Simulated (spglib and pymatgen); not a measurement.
Space group I4₁/amd, origin choice 1 (No. 141); a = 4.321 Å, b = 4.321 Å, c = 15.681 Å, α = 90.00°, β = 90.00°, γ = 90.00°

```json
[
 {"atom": "La", "site": "4b", "symmetry": "-4m2", "x": "0.0000", "y": "0.0000", "z": "0.5000"},
 {"atom": "Ge", "site": "8e", "symmetry": "2mm.", "x": "0.0000", "y": "0.0000", "z": "0.0821"}
]
```

Problem. Describe the stacking of atomic layers parallel to (101) and the surface mesh of an ideal cut.

Solution. Surface mesh 4.321 Å × 8.415 Å, angle 104.9°, area 35.14 Å². The stacking repeats (up to a lateral shift) every 4.166 Å. Layers (atoms within 0.1 Å grouped), per mesh:

```
layer  height (Å)  atoms  gap to next (Å)
-----  ----------  -----  ---------------
1            0.00     La             0.70
2            0.70     Ge             0.68
3            1.38     Ge             0.36
4            1.74     Ge             0.68
5            2.42     Ge             0.70
6            3.12     La             1.04
```

Structure: Materials Project mp-19761, relaxed with DFT. Analysis: spglib and pymatgen, 0.01 Å.
